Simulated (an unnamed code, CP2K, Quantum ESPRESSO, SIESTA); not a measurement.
Na3Ca (P1, 4 atoms in the cell) computed with different codes at matched settings

Relaxation of cell and atoms.

```yaml
crystal:
  lattice:
    - [5.35463, 0.00000, 0.00000]
    - [0.00000, 5.35463, 0.00000]
    - [0.00000, 0.00000, 5.35463]
  atoms:
    - { symbol: Na, position: [0.00451, 0.49751, 0.49936] }
    - { symbol: Na, position: [0.49938, 0.00421, 0.50437] }
    - { symbol: Na, position: [0.49663, 0.49667, 0.99444] }
    - { symbol: Ca, position: [0.99947, 0.00161, 0.00183] }
```

Shared settings, as the unnamed code writes them: kpoints.mp_grid.grid = 4 4 4; scf.occupations.method = gaussian; scf.occupations.width = 0.272 eV. Potentials and cutoffs stand in the table.

```tsv
code	model	final volume (Å³/atom)	cutoff
SIESTA	LDA PW92, numerical atomic orbitals TZP, PseudoDojo LDA standard norm-conserving potentials (rewritten from UPF to PSML)	36.94	grid 400 Ry
unnamed code	LDA (PW92), PAW files made with PBE	34.65	default
Quantum ESPRESSO	LDA (PZ), GBRV 1.5 ultrasoft (LDA) pseudopotentials	34.65	40 Ry
CP2K	LDA (Pade form), GPW, DZVP-MOLOPT-SR-GTH basis, GTH-PADE potentials (GTH_POTENTIALS)	36.46	grid 950 Ry
```

The spread over the programs that give each value: final volume within 2.29 Å³/atom.

SIESTA and CP2K use small atom-centred bases, whose incompleteness enters pressures, forces and empty levels differently from a plane-wave cutoff. The same LDA comes in different parametrisations, which differ slightly. The programs treat the finite-basis stress differently while the cell relaxes: the unnamed code adds an estimate of it.

The starting cell comes from a database of computed structures (which also holds hypothetical and non-ambient phases and stackings), without a prior relaxation at this level. Its atoms were displaced at random from the sites of space group no. 221.

Keys are those of the unnamed code.
